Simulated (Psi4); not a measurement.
H4Si2, charge -1, doublet, at the geometry of the source list (a state made from the parent by changing its charge; the spin is typed, not shown lowest) (a gas-phase anion, which may not be bound at this level). Base run: Psi4 with CCSD(T)/6-31G.

Psi4 was given this input:
```
memory 2 GB

molecule mol {
-1 2
  Si   -1.084400   -0.038400   -0.008700
  Si    1.084400    0.038400    0.008700
  H    -1.954700    1.124400   -0.084100
  H    -1.871200   -1.260400    0.046700
  H     1.954700   -1.124400    0.084000
  H     1.871200    1.260400   -0.046700
}

set basis 6-31g
set reference uhf

energy('ccsd(t)')
print_variables()
```

Variants of this job, named by their change:

| change | ΔE vs base (kcal/mol) | MP2 correlation (Eh) | basis functions | outcome |
|---|---|---|---|---|
| base | 0.000 | -0.10972 | 34 | converged |
| method = mp2.5 | 14.72 | -0.10957 | 34 | converged |
| method = cisd | - | - | - | input refused |
| method = omp2 | 21.48 | -0.10957 | 34 | converged |
| cc_type = df | - | - | - | input refused |
| method = lccd | -0.072 | -0.10972 | 34 | converged |
| method = mp3 | 7.43 | -0.10957 | 34 | converged |
| method = ccsd | 1.74 | -0.10972 | 34 | converged |
| freeze_core = on | 4.38 | -0.10234 | 34 | converged |
| puream = off | 0.000 | -0.10972 | 34 | converged |

Open shells are given as the SCF converged; they aren't shown to be the lowest states, and a large step between rows can be another state.

A gas-phase anion may not be bound at this level; its values then depend on the basis.

- method = cisd: ended with `psi4.driver.p4util.exceptions.MissingMethodError: Method=cisd is not available for any derivative level under conditions CI_TYPE=CONV, REFERENCE=UHF, FREEZE_CORE=FALSE, QC_MODULE=(auto). See https://psicode.org/psi4manual/master/introduction.html#ss-cisd. Or d`
- cc_type = df: ended with `psi4.driver.p4util.exceptions.MissingMethodError: Method=ccsd(t) is not available for any derivative level under conditions CC_TYPE=DF, REFERENCE=UHF, FREEZE_CORE=FALSE, QC_MODULE=(auto). See https://psicode.org/psi4manual/master/introduction.html#ss-ccsd-prt-`
